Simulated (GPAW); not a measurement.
# benzene-1,3-dithiol between two Al chains: transmission at several levels

Wanted: the zero-bias transmission of benzene-1,3-dithiol between two Al chains on a ladder of levels, with run times.

Method: GPAW LCAO, PAW setups; Landauer transmission from Green's functions with principal layers (ASE), zero bias, in GPAW 26.7.0.

## Step 1: The starting structure

The cell holds 24 atoms: 12 Al, 2 S, 4 H and 6 C. Its edges and angles: a = 17.358 Å, b = 9.000 Å, c = 34.565 Å, α = 90.0°, β = 90.0°, γ = 90.0°. Regions: left lead, 6 atoms (6 Al); channel, 12 atoms (2 S, 4 H and 6 C); right lead, 6 atoms (6 Al). Vacuum lies along a and b. The structure is stacked along c, and the current runs across the ab planes.

## Step 2: GPAW, dzp

Localised orbitals split the wire into layers that couple to their neighbours alone, which is what the Green's function method needs; double zeta with polarisation is the usual level for numbers.

The input, run.py:

```python
import json
import numpy as np
from ase import Atoms
from ase.transport.calculators import TransportCalculator
from gpaw import GPAW, FermiDirac
from gpaw.lcao.tools import get_lcao_hamiltonian
from scipy.linalg import eigh

# The junction with lead layers at both ends, along the third cell vector
device = Atoms(
    ['Al', 'Al', 'Al', 'Al', 'Al', 'Al', 'S', 'H', 'C', 'C', 'H', 'C', 'C', 'H', 'C', 'C', 'H', 'S', 'Al', 'Al', 'Al', 'Al', 'Al', 'Al'],
    positions=[
        [8.67896, 4.50000, 1.20000],
        [8.67896, 4.50000, 3.60000],
        [8.67896, 4.50000, 6.00000],
        [8.67896, 4.50000, 8.40000],
        [8.67896, 4.50000, 10.80000],
        [8.67896, 4.50000, 13.20000],
        [10.05109, 5.60324, 14.51914],
        [12.87840, 5.60284, 15.13899],
        [10.92580, 5.59009, 16.06939],
        [12.32293, 5.59667, 16.07429],
        [9.14222, 5.61159, 17.28246],
        [10.22901, 5.59418, 17.28246],
        [13.02078, 5.59906, 17.28247],
        [14.10792, 5.60645, 17.28248],
        [12.32292, 5.59668, 18.49065],
        [10.92579, 5.59010, 18.49554],
        [12.87838, 5.60286, 19.42595],
        [10.05106, 5.60326, 20.04578],
        [8.67896, 4.50000, 21.36493],
        [8.67896, 4.50000, 23.76493],
        [8.67896, 4.50000, 26.16493],
        [8.67896, 4.50000, 28.56493],
        [8.67896, 4.50000, 30.96493],
        [8.67896, 4.50000, 33.36493]],
    cell=[[17.35792, 0.0, 0.0], [0.0, 9.0, 0.0], [0.0, 0.0, 34.56493]],
    pbc=True)

# One principal layer of the lead: the first 4 atoms of the device
lead = Atoms(
    ['Al', 'Al', 'Al', 'Al'],
    positions=[
        [8.67896, 4.50000, 1.20000],
        [8.67896, 4.50000, 3.60000],
        [8.67896, 4.50000, 6.00000],
        [8.67896, 4.50000, 8.40000]],
    cell=[[17.35792, 0.0, 0.0], [0.0, 9.0, 0.0], [0.0, 0.0, 9.6]],
    pbc=True)

settings = dict(mode='lcao', basis='dzp', xc='PBE', h=0.2,
                occupations=FermiDirac(0.1), maxiter=250,
                mixer=dict(beta=0.1, nmaxold=8, weight=100.0),
                convergence=dict(density=0.0001))
energies = np.arange(-3, 3 + 1e-9, 0.075)
eta = 0.0001
n1, n2 = 1, 1
# k and -k transmit alike, so half of the mesh across the current serves
mesh = [(i, j) for i in range(n1) for j in range(n2) if (i, j) <= (-i % n1, -j % n2)]
weights = np.array([1 if (i, j) == (-i % n1, -j % n2) else 2 for i, j in mesh]) / (n1 * n2)


def ground_state(atoms, size, txt):
    atoms.calc = GPAW(kpts={'size': size, 'gamma': True}, symmetry={'tolerance': 1e-3}, txt=txt, **settings)
    atoms.get_potential_energy()
    return atoms.calc.get_fermi_level()


def blocks(atoms, fermi, points, nz, cells):
    """H - E_F S and S between cell 0 and the cells above it, at each point across the current."""
    kz = np.arange(nz) / nz
    calc = atoms.calc.fixed_density(kpts=[(*k, z) for k in points for z in kz], symmetry='off', txt=None)
    H, S = get_lcao_hamiltonian(calc)
    H = (H - fermi * S).reshape(len(H), len(points), nz, *S.shape[1:])
    S = S.reshape(H.shape[1:])
    phases = [np.exp(-2j * np.pi * kz * R) / nz for R in cells]
    return [(np.einsum('skzij,z->ksij', H, p), np.einsum('kzij,z->kij', S, p)) for p in phases]


def pair(a, b):
    return np.block([[a, b], [b.T.conj(), a]])


def count_channels(h, s, cells, nk=240):
    """Half the number of times that the lead's bands cross each energy, unfolded to its shortest repeat."""
    b = len(h) // cells
    bands = []
    for k in (np.arange(nk + 1) + 0.5) / nk:
        hk, sk = h[:b, :b].copy(), s[:b, :b].copy()
        for R in range(1, cells):
            phase, block = np.exp(2j * np.pi * k * R), slice(R * b, (R + 1) * b)
            hk += h[:b, block] * phase + (h[:b, block] * phase).T.conj()
            sk += s[:b, block] * phase + (s[:b, block] * phase).T.conj()
        w, u = eigh(sk)
        x = u[:, w > 1e-5] / w[w > 1e-5]**0.5  # drop near-dependent combinations
        bands.append(np.r_[eigh(x.T.conj() @ hk @ x, eigvals_only=True), [1e9] * (w <= 1e-5).sum()])
    below = np.array(bands)[:, :, None] < energies
    return (below[1:] != below[:-1]).sum((0, 1)) / 2


fermi_lead = ground_state(lead, (1, 1, 12), 'lead.txt')
fermi_device = ground_state(device, (1, 1, 3), 'device.txt')
T, channels, eigen, tail, misfit, shifts = [], [], [], 0.0, 0.0, []
for first in range(0, len(mesh), 192):
    points = [(i / n1, j / n2) for i, j in mesh[first:first + 192]]
    (H0k, S0k), (H1k, S1k), (H2k, _) = blocks(lead, fermi_lead, points, 5, range(3))
    [(Hk, Sk)] = blocks(device, fermi_device, points, 2, [0])
    tail = max(tail, abs(H2k).max())
    for H0, S0, H1, S1, H, S in zip(H0k, S0k, H1k, S1k, Hk, Sk):
        n = len(S0)
        # Shift the lead onto the potential of the device's first layer
        shift = ((H[:, 0, 0] - H0[:, 0, 0]) / S0[0, 0]).real.mean()
        shifts.append(shift)
        misfit = max(misfit, abs(H[:, :n, :n] - H0 - shift * S0).max())
        Tk, Ck, Ek = [], [], []
        for s in range(len(H)):
            t = s % len(H0)  # a lead without moments serves both spins
            h1, s1 = pair(H0[t] + shift * S0, H1[t] + shift * S1), pair(S0, S1)
            leads = dict(h1=h1, s1=s1, energies=energies, eta=eta, eta1=eta, eta2=eta)
            calc = TransportCalculator(h=H[s], s=S, eigenchannels=3, **leads)
            Tk.append(calc.get_transmission())
            Ek.append(np.sort(calc.eigenchannels_ne, axis=0)[::-1])
            Ck.append(count_channels(h1, s1, 8))
        T.append(Tk)
        channels.append(Ck)
        eigen.append(Ek)
T, channels = np.array(T), np.array(channels)
mean, open_channels = np.einsum('kse,k->se', T, weights), np.einsum('kse,k->se', channels, weights)

print(f'basis functions: device {len(S)}, principal layer {n}')
print(f'Fermi level: lead {fermi_lead:.4f} eV, device {fermi_device:.4f} eV; lead shifted by {np.mean(shifts):.4f} eV')
print(f'largest coupling past the next layer {tail:.2e} eV, largest misfit of the first layer {misfit:.3f} eV')
print('  E-E_F (eV)   ' + 'T (one spin)  channels')
for e, t, c in zip(energies, mean.T, open_channels.T):
    print(f'{e:10.3f}  ', *[f'{x:11.4e}' for x in t], *[f'{x:9.4f}' for x in c])

kT = 8.617333e-5 * 77
fine = np.linspace(energies[0], energies[-1], 4001)
both = np.exp(np.interp(fine, energies, np.log(np.maximum(mean.sum(0) * 2 / len(mean), 1e-30))))
fermi = lambda mu: 1 / (1 + np.exp(np.clip((fine - mu) / kT, -200, 200)))
slope = fermi(0) * (1 - fermi(0)) / kT
G = np.trapezoid(both * slope, fine) / 2
seebeck = -np.trapezoid(both * slope * fine, fine) / (2 * G * 77) * 1e6
print(f'conductance at 77 K: {G:.5g} G0 a cell; thermopower {seebeck:.4g} uV/K')
bias = [0.1, 0.2, 0.5, 1.0, 1.5, 2.0]
current = [38.74 * np.trapezoid(both * (fermi(V / 2) - fermi(-V / 2)), fine) for V in bias]
for V, I in zip(bias, current):
    print(f'current from the zero-bias T(E) at {V} V: {I:.5g} uA')
zero = abs(energies).argmin()
json.dump(dict(energies=energies.tolist(), T=mean.tolist(), channels=open_channels.tolist(), G=G, seebeck=seebeck,
               bias=bias, current=current, tail=tail, misfit=misfit, shift=np.mean(shifts), n_device=len(S), n_lead=n,
               fermi=[fermi_lead, fermi_device], energy=device.get_potential_energy(),
               moments=device.get_magnetic_moments().tolist(), mesh=mesh, weights=weights.tolist(),
               T_k=T[:, :, zero].tolist(), eigen=np.array(eigen[0]).tolist()), open('result.json', 'w'))
```

Launch:

```
OMP_NUM_THREADS=1 OPENBLAS_NUM_THREADS=1 python run.py
```

The program printed:

```text
basis functions: device 280, principal layer 52
Fermi level: lead -3.6331 eV, device -3.4135 eV; lead shifted by 0.0014 eV
largest coupling past the next layer 1.40e-15 eV, largest misfit of the first layer 0.040 eV
  E-E_F (eV)   T (one spin)  channels
    -3.000    2.1955e-02    1.0000
    -2.925    7.5497e-02    1.0000
    -2.850    2.7077e-01    1.0000
    -2.775    8.6676e-01    1.0000
    -2.700    8.5780e-01    1.0000
    -2.625    7.1414e-01    1.0000
    -2.550    9.9053e-01    1.0000
    -2.475    1.6574e-01    1.0000
    -2.400    3.7259e-02    1.0000
    -2.325    4.2585e-02    1.0000
    -2.250    2.0592e-01    1.0000
    -2.175    9.7613e-01    1.0000
    -2.100    4.5551e-01    1.0000
    -2.025    4.2791e-01    1.0000
    -1.950    7.9928e-01    1.0000
    -1.875    5.8652e-01    1.0000
[...]
2.475    6.0064e-01    3.0000
     2.550    6.0990e-01    3.0000
     2.625    5.7253e-01    3.0000
     2.700    5.4555e-01    3.0000
     2.775    5.3257e-01    3.0000
     2.850    5.2929e-01    3.0000
     2.925    5.3188e-01    3.0000
     3.000    5.3771e-01    3.0000
conductance at 77 K: 0.091583 G0 a cell; thermopower 5.013 uV/K
current from the zero-bias T(E) at 0.1 V: 0.67738 uA
current from the zero-bias T(E) at 0.2 V: 1.2545 uA
current from the zero-bias T(E) at 0.5 V: 2.1349 uA
current from the zero-bias T(E) at 1.0 V: 2.4316 uA
current from the zero-bias T(E) at 1.5 V: 2.7936 uA
current from the zero-bias T(E) at 2.0 V: 3.5605 uA
```

The job ended after 1.8 min (1 thread of Intel Xeon Platinum 8559C (Emerald Rapids), shared host; peak memory 1.9 GiB).

Numbers from this step:

- conductance: 0.09158 G₀
- thermopower: 5.013 μV/K
- largest coupling past the next principal layer: 1.40e-15 eV
- largest misfit of the first principal layer: 0.04046 eV
- shift that aligns the lead: 0.001361 eV
- basis functions of the junction: 280
- basis functions of a principal layer: 52
- transmission at the Fermi level (one spin): 0.09399
- open channels of the lead at the Fermi level (one spin): 2

One spin. Table of transmission, zone mean by energy, zero at the Fermi level:

| energy (eV) | transmission, zone mean |
| --- | --- |
| -3.00 | 0.0220 |
| -2.85 | 0.271 |
| -2.77 | 0.867 |
| -2.70 | 0.858 |
| -2.55 | 0.991 |
| -2.33 | 0.0426 |
| -2.17 | 0.976 |
| -2.02 | 0.428 |
| -1.95 | 0.799 |
| -1.88 | 0.587 |
| -1.73 | 0.0289 |
| -1.57 | 0.00419 |
| -1.35 | 2.0e-4 |
| -1.20 | 3.7e-12 |
| -1.05 | 0 |
| -0.90 | 0 |
| -0.75 | 0 |
| -0.60 | 0 |
| -0.38 | 0.00795 |
| -0.23 | 0.0410 |
| -0.07 | 0.0929 |
| 0.00 | 0.0940 |
| 0.07 | 0.0614 |
| 0.23 | 0.00541 |
| 0.38 | 0.00461 |
| 0.60 | 0.0169 |
| 0.75 | 0.0278 |
| 0.90 | 0.0432 |
| 1.05 | 0.0523 |
| 1.20 | 0.0625 |
| 1.35 | 0.0755 |
| 1.57 | 0.101 |
| 1.73 | 0.122 |
| 1.88 | 0.147 |
| 2.02 | 0.179 |
| 2.17 | 0.218 |
| 2.33 | 0.217 |
| 2.55 | 0.610 |
| 2.70 | 0.546 |
| 2.85 | 0.529 |
| 3.00 | 0.538 |

Crossings of the lead's bands, unfolded to its shortest repeat. Open channels, zone mean against energy, zero at the Fermi level:

| energy (eV) | open channels, zone mean |
| --- | --- |
| -3.00 | 1 |
| -2.77 | 1 |
| -2.55 | 1 |
| -2.40 | 1 |
| -2.17 | 1 |
| -1.95 | 1 |
| -1.73 | 1 |
| -1.57 | 1 |
| -1.35 | 1 |
| -1.12 | 0 |
| -0.90 | 0 |
| -0.75 | 0 |
| -0.53 | 0 |
| -0.30 | 2 |
| -0.07 | 2 |
| 0.00 | 2 |
| 0.07 | 2 |
| 0.30 | 2 |
| 0.53 | 2 |
| 0.75 | 2 |
| 0.90 | 2 |
| 1.12 | 3 |
| 1.35 | 3 |
| 1.57 | 3 |
| 1.73 | 3 |
| 1.95 | 3 |
| 2.17 | 3 |
| 2.40 | 3 |
| 2.55 | 3 |
| 2.77 | 3 |
| 3.00 | 3 |

Not self-consistent under bias; the bias window is split evenly. Table of current through one cell, from the zero-bias transmission by bias:

| bias (V) | current through one cell, from the zero-bias transmission (μA) |
| --- | --- |
| 0.100 | 0.677 |
| 0.200 | 1.25 |
| 0.500 | 2.13 |
| 1.000 | 2.43 |
| 1.500 | 2.79 |
| 2.000 | 3.56 |

The transmission of the three most open eigenchannels by energy, zero at the Fermi level:

| energy (eV) | channel 1 | channel 2 | channel 3 |
| --- | --- | --- | --- |
| -3.0000 | 0.0220 | 0 | 0 |
| -2.7750 | 0.867 | 0 | 0 |
| -2.4750 | 0.166 | 0 | 0 |
| -2.2500 | 0.206 | 0 | 0 |
| -2.0250 | 0.428 | 0 | 0 |
| -1.7250 | 0.0289 | 0 | 0 |
| -1.5000 | 0.00179 | 0 | 0 |
| -1.2750 | 8.8e-11 | 0 | 0 |
| -0.9750 | 0 | 0 | 0 |
| -0.7500 | 0 | 0 | 0 |
| -0.5250 | 0 | 0 | 0 |
| -0.2250 | 0.0410 | 1.5e-5 | 0 |
| 0.0000 | 0.0940 | 3.9e-6 | 0 |
| 0.2250 | 0.00541 | 2.6e-7 | 7.5e-10 |
| 0.5250 | 0.0120 | 2.0e-4 | 0 |
| 0.7500 | 0.0273 | 5.0e-4 | 0 |
| 0.9750 | 0.0476 | 1.0e-3 | 8.2e-6 |
| 1.2750 | 0.0663 | 0.00234 | 3.9e-5 |
| 1.5000 | 0.0868 | 0.00447 | 6.4e-5 |
| 1.7250 | 0.112 | 0.00905 | 1.1e-4 |
| 2.0250 | 0.151 | 0.0280 | 3.5e-4 |
| 2.2500 | 0.169 | 0.0587 | 0.00284 |
| 2.4750 | 0.469 | 0.130 | 0.00131 |
| 2.7750 | 0.490 | 0.0425 | 7.7e-5 |
| 3.0000 | 0.516 | 0.0215 | 1.5e-5 |

Couplings past the next layer reach 1.4e-15 eV, small enough to drop; the matrix elements of the cell's first layer differ from the bulk lead's by up to 0.040 eV. That layer keeps its own values in the calculation, and only beyond it is the lead taken as perfect. The Fermi levels of lead and junction count from different zeros of potential, one for each periodic cell; with both set to zero, the small remaining shift is what aligns them. By hand: G = 0.09158 × 77.48 μS = 7.10 μS, a resistance of 141 kΩ; at 0.1 V a linear junction would pass 0.710 μA, and the integral over the bias window gives 0.677 μA. Mott's formula, S = -(π²/3)(k_B²T/e) d ln T/dE, has the prefactor 1.88 μV/K·eV at 77 K; T = 0.09294 at -0.075 eV and 0.06140 at 0.075 eV give a slope of -2.76 per eV and S = 5.20 μV/K, beside 5.01 μV/K from the thermal integral, which interpolates the same grid.

## Step 3: GPAW, szp: basis = "szp(dzp)"

The second zeta is dropped, the polarisation orbitals stay.

Changes to run.py since step 2:

```diff
@@ -50,3 +50,3 @@
 
-settings = dict(mode='lcao', basis='dzp', xc='PBE', h=0.2,
+settings = dict(mode='lcao', basis='szp(dzp)', xc='PBE', h=0.2,
                 occupations=FermiDirac(0.1), maxiter=250,
```

The program printed:

```text
basis functions: device 196, principal layer 36
Fermi level: lead -4.1443 eV, device -3.9809 eV; lead shifted by 0.0055 eV
largest coupling past the next layer 1.22e-15 eV, largest misfit of the first layer 0.044 eV
  E-E_F (eV)   T (one spin)  channels
    -3.000    1.1401e-01    1.0000
    -2.925    2.2534e-01    1.0000
    -2.850    4.8405e-01    1.0000
    -2.775    8.8397e-01    1.0000
    -2.700    9.8935e-01    1.0000
    -2.625    9.6849e-01    1.0000
    -2.550    8.7549e-01    1.0000
    -2.475    2.3991e-01    1.0000
    -2.400    1.2528e-01    1.0000
    -2.325    7.1054e-01    1.0000
    -2.250    4.8450e-01    1.0000
    -2.175    4.4490e-01    1.0000
    -2.100    9.8484e-01    1.0000
    -2.025    2.3454e-01    1.0000
    -1.950    4.4566e-02    1.0000
    -1.875    1.3513e-02    1.0000
[...]
2.475    3.5103e-01    3.0000
     2.550    3.5219e-01    3.0000
     2.625    3.5619e-01    3.0000
     2.700    3.6181e-01    3.0000
     2.775    3.6825e-01    3.0000
     2.850    3.7489e-01    3.0000
     2.925    3.8130e-01    3.0000
     3.000    3.8716e-01    3.0000
conductance at 77 K: 0.070321 G0 a cell; thermopower 10.36 uV/K
current from the zero-bias T(E) at 0.1 V: 0.50404 uA
current from the zero-bias T(E) at 0.2 V: 0.90339 uA
current from the zero-bias T(E) at 0.5 V: 1.5073 uA
current from the zero-bias T(E) at 1.0 V: 1.8638 uA
current from the zero-bias T(E) at 1.5 V: 2.5188 uA
current from the zero-bias T(E) at 2.0 V: 3.5246 uA
```

Wall time 96 s (1 thread); peak memory 1.8 GiB.

Numbers from this step:

```yaml
conductance: 0.07032 G₀
largest_coupling_past_the_next_principal_layer: 1.22e-15 eV
largest_misfit_of_the_first_principal_layer: 0.04386 eV
shift_that_aligns_the_lead: 0.005464 eV
basis_functions_of_the_junction: 196
basis_functions_of_a_principal_layer: 36
transmission_at_the_fermi_level_one_spin: 0.07369
```

One spin. Transmission, zone mean against energy, zero at the Fermi level:

| energy (eV) | transmission, zone mean |
| --- | --- |
| -3.00 | 0.114 |
| -2.85 | 0.484 |
| -2.70 | 0.989 |
| -2.55 | 0.875 |
| -2.33 | 0.711 |
| -2.17 | 0.445 |
| -2.10 | 0.985 |
| -2.02 | 0.235 |
| -1.88 | 0.0135 |
| -1.73 | 0.00224 |
| -1.57 | 4.6e-4 |
| -1.35 | 1.2e-11 |
| -1.20 | 0 |
| -1.05 | 0 |
| -0.90 | 0 |
| -0.75 | 0 |
| -0.60 | 0 |
| -0.38 | 1.5e-9 |
| -0.23 | 0.0311 |
| -0.07 | 0.0762 |
| 0.00 | 0.0737 |
| 0.07 | 0.0315 |
| 0.23 | 0.00467 |
| 0.38 | 0.0141 |
| 0.60 | 0.0315 |
| 0.75 | 0.0455 |
| 0.90 | 0.0529 |
| 1.05 | 0.0639 |
| 1.20 | 0.0786 |
| 1.35 | 0.0977 |
| 1.57 | 0.134 |
| 1.73 | 0.136 |
| 1.88 | 0.721 |
| 1.95 | 0.748 |
| 2.02 | 0.626 |
| 2.17 | 0.433 |
| 2.33 | 0.366 |
| 2.55 | 0.352 |
| 2.70 | 0.362 |
| 2.85 | 0.375 |
| 3.00 | 0.387 |

Crossings of the lead's bands, unfolded to its shortest repeat. Table of open channels, zone mean by energy, zero at the Fermi level:

energy (eV), open channels, zone mean and a bar:
```
    -3.00       1.00 ##########
    -2.77       1.00 ##########
    -2.55       1.00 ##########
    -2.40       1.00 ##########
    -2.17       1.00 ##########
    -1.95       1.00 ##########
    -1.73       1.00 ##########
    -1.57       1.00 ##########
    -1.35       0.00 
    -1.12       0.00 
    -0.90       0.00 
    -0.75       0.00 
    -0.53       0.00 
    -0.30       2.00 ####################
    -0.07       2.00 ####################
     0.00       2.00 ####################
     0.07       2.00 ####################
     0.30       2.00 ####################
     0.53       2.00 ####################
     0.75       2.00 ####################
     0.90       3.00 ##############################
     1.12       3.00 ##############################
     1.35       3.00 ##############################
     1.57       3.00 ##############################
     1.73       3.00 ##############################
     1.95       3.00 ##############################
     2.17       3.00 ##############################
     2.40       3.00 ##############################
     2.55       3.00 ##############################
     2.77       3.00 ##############################
     3.00       3.00 ##############################
```

Not self-consistent under bias; the bias window is split evenly. Table of current through one cell, from the zero-bias transmission by bias:

| bias (V) | current through one cell, from the zero-bias transmission (μA) |
| --- | --- |
| 0.100 | 0.504 |
| 0.200 | 0.903 |
| 0.500 | 1.51 |
| 1.000 | 1.86 |
| 1.500 | 2.52 |
| 2.000 | 3.52 |

The transmission of the three most open eigenchannels by energy, zero at the Fermi level:

| energy (eV) | channel 1 | channel 2 | channel 3 |
| --- | --- | --- | --- |
| -3.00 | 0.114 | 0 | 0 |
| -2.85 | 0.484 | 0 | 0 |
| -2.70 | 0.989 | 0 | 0 |
| -2.55 | 0.875 | 0 | 0 |
| -2.33 | 0.711 | 0 | 0 |
| -2.17 | 0.445 | 0 | 0 |
| -2.02 | 0.235 | 0 | 0 |
| -1.88 | 0.0135 | 0 | 0 |
| -1.73 | 0.00224 | 0 | 0 |
| -1.57 | 4.6e-4 | 0 | 0 |
| -1.35 | 1.2e-11 | 0 | 0 |
| -1.20 | 0 | 0 | 0 |
| -1.05 | 0 | 0 | 0 |
| -0.90 | 0 | 0 | 0 |
| -0.75 | 0 | 0 | 0 |
| -0.60 | 0 | 0 | 0 |
| -0.38 | 1.5e-9 | 2.7e-12 | 0 |
| -0.23 | 0.0310 | 9.2e-5 | 0 |
| -0.07 | 0.0759 | 2.7e-4 | 0 |
| 0.00 | 0.0734 | 3.2e-4 | 0 |
| 0.07 | 0.0311 | 3.6e-4 | 6.0e-12 |
| 0.23 | 0.00234 | 0.00233 | 1.3e-11 |
| 0.38 | 0.0121 | 0.00202 | 1.1e-12 |
| 0.60 | 0.0291 | 0.00241 | 0 |
| 0.75 | 0.0423 | 0.00314 | 3.0e-11 |
| 0.90 | 0.0478 | 0.00506 | 2.3e-5 |
| 1.05 | 0.0562 | 0.00771 | 4.1e-5 |
| 1.20 | 0.0666 | 0.0119 | 6.4e-5 |
| 1.35 | 0.0789 | 0.0187 | 1.0e-4 |
| 1.57 | 0.100 | 0.0333 | 3.9e-4 |
| 1.73 | 0.117 | 0.0120 | 0.00767 |
| 1.88 | 0.596 | 0.125 | 2.7e-4 |
| 2.02 | 0.498 | 0.127 | 3.9e-5 |
| 2.17 | 0.330 | 0.103 | 8.5e-6 |
| 2.33 | 0.297 | 0.0684 | 1.6e-6 |
| 2.55 | 0.314 | 0.0378 | 1.1e-8 |
| 2.70 | 0.334 | 0.0275 | 4.5e-7 |
| 2.85 | 0.354 | 0.0212 | 1.2e-6 |
| 3.00 | 0.370 | 0.0170 | 2.1e-6 |

The conductance, 0.0703 G₀, lies 23 % below that of the dzp run.

(Continued in part 2 of 2.)

[Logs are printed without paths, hosts, clocks, repeated set-up lines and the standing remarks that a program may print on its own settings, such as how far it seeks lower states.]

[Hosts, paths, dates, database ids (printed as entryN), source tags and the programs' standing remarks are cut or masked in the printed files.]
